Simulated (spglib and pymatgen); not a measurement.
Here is the system:

```
Ti3H2O7
1.0
    8.36998    -1.88882     0.00000
    8.36998     1.88882     0.00000
   -1.69709     0.00000     9.35463
Ti H O
6 4 14
Direct
  0.76890   0.76890   0.78870
  0.23110   0.23110   0.21130
  0.82290   0.82290   0.49300
  0.17710   0.17710   0.50700
  0.87290   0.87290   0.16030
  0.12710   0.12710   0.83970
  0.02820   0.02820   0.59480
  0.97180   0.97180   0.40520
  0.96300   0.96300   0.80580
  0.03700   0.03700   0.19420
  0.82540   0.82540   0.96310
  0.17460   0.17460   0.03690
  0.86070   0.86070   0.67960
  0.13930   0.13930   0.32040
  0.91320   0.91320   0.39410
  0.08680   0.08680   0.60590
  0.97830   0.97830   0.15520
  0.02170   0.02170   0.84480
  0.65490   0.65490   0.82450
  0.34510   0.34510   0.17550
  0.70750   0.70750   0.53990
  0.29250   0.29250   0.46010
  0.76140   0.76140   0.25240
  0.23860   0.23860   0.74760
```

Task: Find the space group, the conventional cell and the occupied Wyckoff positions.

Result: Monoclinic, point group 2/m, Pearson symbol mS48; the primitive cell holds 24 atoms. Sites, in one of the equivalent choices of origin:

Space group C2/m (No. 12); a = 16.740 Å, b = 3.778 Å, c = 9.507 Å, α = γ = 90.00°, β = 100.28°

| atom | site | symmetry | x | y | z |
|---|---|---|---|---|---|
| Ti | 4i | m | 0.2311 | 0.0000 | 0.2113 |
| Ti | 4i | m | 0.1771 | 0.0000 | 0.5070 |
| Ti | 4i | m | 0.1271 | 0.0000 | 0.8397 |
| H | 4i | m | 0.0282 | 0.0000 | 0.5948 |
| H | 4i | m | 0.0370 | 0.0000 | 0.1942 |
| O | 4i | m | 0.1746 | 0.0000 | 0.0369 |
| O | 4i | m | 0.1393 | 0.0000 | 0.3204 |
| O | 4i | m | 0.0868 | 0.0000 | 0.6059 |
| O | 4i | m | 0.0217 | 0.0000 | 0.8448 |
| O | 4i | m | 0.3451 | 0.0000 | 0.1755 |
| O | 4i | m | 0.2925 | 0.0000 | 0.4601 |
| O | 4i | m | 0.2386 | 0.0000 | 0.7476 |

Coordinates from mp-1190804 of the Materials Project (computed, not measured). Worked out with spglib and pymatgen to 0.01 Å.
